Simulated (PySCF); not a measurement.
Gas-phase reaction: trisilylamine + 3 NH ⇌ 2 HSiNH₂ + SiH₂(NH₂)₂

Computed with PySCF and rigid-rotor harmonic-oscillator thermochemistry at 1 bar. † marks an energy on the PBE0/def2-TZVP geometry and frequencies; other levels use their own. MP2 and CCSD(T) freeze the core. 6-31G* has spherical d functions here. Open shells (unrestricted): NH (multiplicity 3); the rest are closed-shell singlets. B3LYP is the form with VWN-RPA correlation. No R ln 2 is added for the mirror-image form of SiH₂(NH₂)₂. HSiNH₂, SiH₂(NH₂)₂: computed as isolated molecules; such fragments, hydroxides, amides, oligomers or adducts are transient or little studied in the gas. MP2 isn't extrapolated to the basis-set limit; its ΔH°(298 K) is -858.7 kJ in def2-SVP and -936.4 kJ in def2-TZVPP. CCSD(T) isn't extrapolated to the basis-set limit. The harmonic model lacks anharmonicity and excited electronic states, which grow with temperature; levels with a mode under 35 cm⁻¹ are left out. Internal rotation in trisilylamine, HSiNH₂, SiH₂(NH₂)₂ is treated as a harmonic vibration of one conformer, which makes the entropy rough.

```csv
level,"ΔE electronic, kJ","ΔH°(298 K), kJ","ΔS°(298 K), J/K","ΔG°(800 K), kJ"
B3LYP/6-31G*,-934,-862,-133,-749
CCSD(T)/def2-SVP†,-876,-804,-129,-694
M06-2X/def2-TZVP†,-995,-923,-129,-812
MP2/def2-SVP†,-931,-859,-129,-748
MP2/def2-TZVPP†,-1009,-936,-129,-826
PBE/def2-SVP,-1050,-980,-140,-861
PBE/def2-TZVP†,-1048,-975,-129,-865
PBE0/def2-TZVP,-971,-898,-129,-788
LDA/def2-TZVP†,-1256,-1184,-129,-1074
ωB97M-V/def2-TZVP†,-1000,-928,-129,-818
```
ΔH° is lowest at LDA/def2-TZVP† and highest at CCSD(T)/def2-SVP†. No reference value is set beside these.
